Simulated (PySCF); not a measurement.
PySCF input (BP86/6-31G* (5d)):

```python
from pyscf import gto, dft

mol = gto.M(
    atom='''
    C     0.41466782    0.50158874    0.00509006
    C     0.07856360   -0.84556659   -0.00881808
    O     0.64057280    1.63119465    0.01676927
    O    -1.12649914   -1.18078062   -0.01193652
    H     0.92802219   -1.53944518   -0.01629389
    ''',
    basis='6-31g*',
    charge=0,
    spin=1,
    verbose=4,
)

mf = dft.UKS(mol, xc='bp86')
mf.grids.level = 3
mf.conv_tol = 1e-9
mf.max_cycle = 100
mf.max_memory = 1500
mf.kernel()
if not mf.converged:
    mf = mf.newton()
    mf.kernel(mf.make_rdm1())
mo, _, stable, _ = mf.stability(return_status=True)
if not stable:
    mf.kernel(mf.make_rdm1(mo, mf.mo_occ))
    stable = mf.stability(return_status=True)[2]
mf.dip_moment()
```

From the last part of the output:

```
  HOMO = -0.154644484878  LUMO = -0.121187151284  gap/eV = 0.91042
cycle= 3 E= -226.707435033647  delta_E= -3.66  |g|= 1.01  |ddm|= 2.57
  alpha nocc = 15  HOMO = -0.152891018049397  LUMO = -0.0811084131449613
  beta  nocc = 14  HOMO = -0.20398786852569  LUMO = -0.1210415534893
  HOMO = -0.152891018049  LUMO = -0.121041553489  gap/eV = 0.86667
cycle= 4 E= -227.154462514062  delta_E= -0.447  |g|= 0.245  |ddm|= 0.928
  alpha nocc = 15  HOMO = -0.193000698364175  LUMO = -0.122603761392275
  beta  nocc = 14  HOMO = -0.235854655784514  LUMO = -0.156813504176609
  HOMO = -0.193000698364  LUMO = -0.156813504177  gap/eV = 0.98470
cycle= 5 E= -227.175828617993  delta_E= -0.0214  |g|= 0.0805  |ddm|= 0.228
  alpha nocc = 15  HOMO = -0.17936872232536  LUMO = -0.101841373843001
  beta  nocc = 14  HOMO = -0.226194264924571  LUMO = -0.141520422078658
  HOMO = -0.179368722325  LUMO = -0.141520422079  gap/eV = 1.02990
cycle= 6 E= -227.178969229505  delta_E= -0.00314  |g|= 0.0365  |ddm|= 0.112
  alpha nocc = 15  HOMO = -0.178343530864521  LUMO = -0.101931352159988
  beta  nocc = 14  HOMO = -0.22497212690603  LUMO = -0.139815177944385
  HOMO = -0.178343530865  LUMO = -0.139815177944  gap/eV = 1.04841
cycle= 7 E= -227.179492842233  delta_E= -0.000524  |g|= 0.0133  |ddm|= 0.0341
  alpha nocc = 15  HOMO = -0.180399653133013  LUMO = -0.10259127537722
  beta  nocc = 14  HOMO = -0.227508353634077  LUMO = -0.141360322745733
  HOMO = -0.180399653133  LUMO = -0.141360322746  gap/eV = 1.06231
cycle= 8 E= -227.179591665427  delta_E= -9.88e-05  |g|= 0.00298  |ddm|= 0.017
  alpha nocc = 15  HOMO = -0.180363581392349  LUMO = -0.102387951798161
  beta  nocc = 14  HOMO = -0.227381080782181  LUMO = -0.141129066033864
  HOMO = -0.180363581392  LUMO = -0.141129066034  gap/eV = 1.06763
cycle= 9 E= -227.179595644817  delta_E= -3.98e-06  |g|= 0.00123  |ddm|= 0.00298
  alpha nocc = 15  HOMO = -0.180400866190657  LUMO = -0.102322824199971
  beta  nocc = 14  HOMO = -0.227441882355362  LUMO = -0.141098928391387
  HOMO = -0.180400866191  LUMO = -0.141098928391  gap/eV = 1.06946
cycle= 10 E= -227.179596401789  delta_E= -7.57e-07  |g|= 0.000373  |ddm|= 0.00169
  alpha nocc = 15  HOMO = -0.180400968094136  LUMO = -0.102307010598636
  beta  nocc = 14  HOMO = -0.227469236612585  LUMO = -0.141105296110208
  HOMO = -0.180400968094  LUMO = -0.14110529611  gap/eV = 1.06929
cycle= 11 E= -227.179596469885  delta_E= -6.81e-08  |g|= 6.03e-05  |ddm|= 0.00032
  alpha nocc = 15  HOMO = -0.180399980145765  LUMO = -0.102308276859945
  beta  nocc = 14  HOMO = -0.227466788511161  LUMO = -0.141107254600411
  HOMO = -0.180399980146  LUMO = -0.1411072546  gap/eV = 1.06921
cycle= 12 E= -227.1795964714  delta_E= -1.51e-09  |g|= 1.72e-05  |ddm|= 5.89e-05
  alpha nocc = 15  HOMO = -0.180399834990315  LUMO = -0.102309628418906
  beta  nocc = 14  HOMO = -0.227464463431593  LUMO = -0.141107337463485
  HOMO = -0.18039983499  LUMO = -0.141107337463  gap/eV = 1.06920
cycle= 13 E= -227.179596471555  delta_E= -1.55e-10  |g|= 4.47e-06  |ddm|= 2.16e-05
  alpha nocc = 15  HOMO = -0.180400117876607  LUMO = -0.10230858608812
  beta  nocc = 14  HOMO = -0.227466156293407  LUMO = -0.141107623002573
  HOMO = -0.180400117877  LUMO = -0.141107623003  gap/eV = 1.06920
Extra cycle  E= -227.179596471473  delta_E= 8.2e-11  |g|= 1.42e-05  |ddm|= 1.75e-05
converged SCF energy = -227.179596471473  <S^2> = 0.75231265  2S+1 = 2.0023113
uhf_internal: lowest eigs of H = [0.21123556 0.28029056 0.33959798]
<class 'pyscf.dft.uks.UKS'> wavefunction is stable in the internal stability analysis
Dipole moment(X, Y, Z, Debye):  2.24073,  0.45006,  0.00400
```
